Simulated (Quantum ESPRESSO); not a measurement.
```
CELL_PARAMETERS angstrom
      0.00000     6.49659     6.49659
      6.49659     0.00000     6.49659
      6.49659     6.49659     0.00000
ATOMIC_POSITIONS crystal
  Cs 0.75000 0.75000 0.75000
  Cs 0.25000 0.25000 0.25000
  Cs 0.50000 0.50000 0.50000
  As 0.00000 0.00000 0.00000
  I  0.77827 0.22173 0.22173
  I  0.22173 0.77827 0.77827
  I  0.22173 0.77827 0.22173
  I  0.77827 0.22173 0.77827
  I  0.22173 0.22173 0.77827
  I  0.77827 0.77827 0.22173
```
The cell comes from the Materials Project (a computed structure). It is Cs3AsI6 in Fm-3m; whether this form has been observed was not checked. Stability against distortions was not tested.

A lattice sum over point charges, one formal value an element (Cs +1, As +3, I -1), with no Sternheimer factor, costs far less than a self-consistent run. Taken along the main axis of each site's self-consistent tensor, it gives:

```tsv
site	V along that axis, point charges (a.u.)
I (atoms 5, 6, 7, 8, 9, 10)	0.032
```

How do the values of the PAW reconstruction of the field gradient on a scalar-relativistic PBE ground state (a modified build of Quantum ESPRESSO, JTH datasets) compare?


| site | Vzz, PAW (a.u.) | PAW over point charges |
|---|---|---|
| I | 4.719 | 150 |
  Cores are frozen. I had no test against all-electron runs. Spin–orbit coupling is left out, a limit on I.
